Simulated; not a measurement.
The lowest singlet and triplet of C8H8 (SMILES C=c1ccc(=C)cc1); geometries from B3LYP-D3(BJ)/def2-TZVP, each state relaxed from the structure named, with no frequency check.
Singlet (charge 0, multiplicity 1):
```xyz
16

C     -2.749    -0.107     0.452
C     -1.420    -0.055     0.233
C     -0.504    -1.013     0.834
C      0.820    -0.962     0.617
C      1.420     0.055    -0.233
C      2.749     0.107    -0.452
C      0.504     1.013    -0.834
C     -0.820     0.962    -0.617
H     -3.186    -0.867     1.086
H     -3.422     0.610     0.001
H     -0.926    -1.781     1.472
H      1.479    -1.688     1.077
H      3.186     0.867    -1.086
H      3.422    -0.610    -0.001
H      0.926     1.781    -1.472
H     -1.479     1.688    -1.077
```

A positive gap puts the triplet lower; no zero-point energy. R- takes a restricted singlet. U- takes an unrestricted singlet (broken symmetry where lower, unprojected). The triplet is unrestricted in single-reference levels. Active spaces average the two states.

Cores are frozen in the correlated methods.

Codes used: the program with Gaussian orbitals. Values without a source in brackets are computed.

```
level                                     gap E(singlet) − E(triplet), vertical, at the singlet's geometry (kcal/mol)
----------------------------------------  ---------------------------------------------------------------------------
R-HF/cc-pVDZ                                                                                                   -30.22
R-SVWN5/def2-TZVPP                                                                                             -47.63
U-SVWN5/def2-TZVPP                                                                                             -47.63
U-PBE/def2-TZVPP                                                                                               -43.79
R-wB97X-V/def2-TZVPP                                                                                           -46.14
U-B2PLYP/def2-TZVPP (spin-contaminated)                                                                        -42.71
SA-CASSCF(8,8)/cc-pVDZ                                                                                              ?
SC-NEVPT2 on SA-CASSCF(8,8)/cc-pVDZ                                                                            -49.43
FIC-NEVPT4(SD) on SA-CASSCF(8,8)/cc-pVDZ                                                                       -49.78
```

Problem. What belongs in the gaps?

Solution. 
- SA-CASSCF(8,8)/cc-pVDZ, gap E(singlet) − E(triplet), vertical, at the singlet's geometry (kcal/mol): -52.35

Doubts at one or more of the structures used: a restricted determinant that unrestricted orbitals would lower (R-HF/cc-pVDZ); a spin-contaminated determinant (R-HF/cc-pVDZ).
